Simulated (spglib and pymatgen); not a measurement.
## LiMg2 structure problem

```cif
data_Li4Mg8
_chemical_formula_sum 'Li4 Mg8'
_space_group_name_H-M_alt 'Cmcm'
_space_group_IT_number 63
_space_group_name_Hall '-C 2c 2'
_cell_length_a 9.37085
_cell_length_b 5.37176
_cell_length_c 5.05233
_cell_angle_alpha 90.000
_cell_angle_beta 90.000
_cell_angle_gamma 90.000
loop_
_space_group_symop_operation_xyz
  'x, y, z'
  '-x, -y, -z'
  '-x, -y, z+1/2'
  'x, y, -z+1/2'
  'x, -y, -z'
  '-x, y, z'
  '-x, y, -z+1/2'
  'x, -y, z+1/2'
  'x+1/2, y+1/2, z'
  '-x+1/2, -y+1/2, -z'
  '-x+1/2, -y+1/2, z+1/2'
  'x+1/2, y+1/2, -z+1/2'
  'x+1/2, -y+1/2, -z'
  '-x+1/2, y+1/2, z'
  '-x+1/2, y+1/2, -z+1/2'
  'x+1/2, -y+1/2, z+1/2'
loop_
_atom_site_label
_atom_site_type_symbol
_atom_site_symmetry_multiplicity
_atom_site_Wyckoff_symbol
_atom_site_fract_x
_atom_site_fract_y
_atom_site_fract_z
_atom_site_occupancy
Li1 Li 4 c 0.00000 0.66716 0.25000 1
Mg1 Mg 8 g 0.16433 0.17000 0.25000 1
```

Problem. List the strongest reflections for Fe Kα radiation (λ = 1.93735 Å).

Solution. Simulated powder pattern, Fe Kα, λ = 1.93735 Å (kinematic, ideal powder, no thermal factors, no anomalous dispersion; the 30 strongest lines at most, above 1 %, up to 2θ = 90°):

```csv
2θ (°),d (Å),I/Imax (%),hkl
23.86,4.685,24,(200)
23.99,4.660,13,(110)
32.85,3.426,41,(111)
42.04,2.700,22,(310)
42.28,2.686,13,(020)
45.10,2.526,39,(002)
48.00,2.381,100,(311)
48.22,2.372,46,(021)
48.85,2.343,5.2,(400)
49.13,2.330,2.1,(220)
51.65,2.224,6.1,(202)
51.72,2.221,3.4,(112)
54.49,2.116,7.4,(221)
63.35,1.845,14,(312)
63.53,1.840,8.2,(022)
66.55,1.765,1.2,(420)
66.84,1.759,3.4,(130)
68.65,1.718,3.8,(402)
68.88,1.713,1.5,(222)
70.90,1.670,3.0,(511)
71.07,1.667,4.8,(421)
75.41,1.584,3.8,(113)
76.67,1.562,8.3,(600)
77.15,1.553,16,(330)
84.04,1.447,1.3,(422)
84.31,1.443,3.6,(132)
85.36,1.429,20,(313)
85.52,1.427,9.2,(023)
```

Structure: Materials Project mp-1094593, relaxed with DFT. (spglib and pymatgen; tolerance 0.01 Å.)
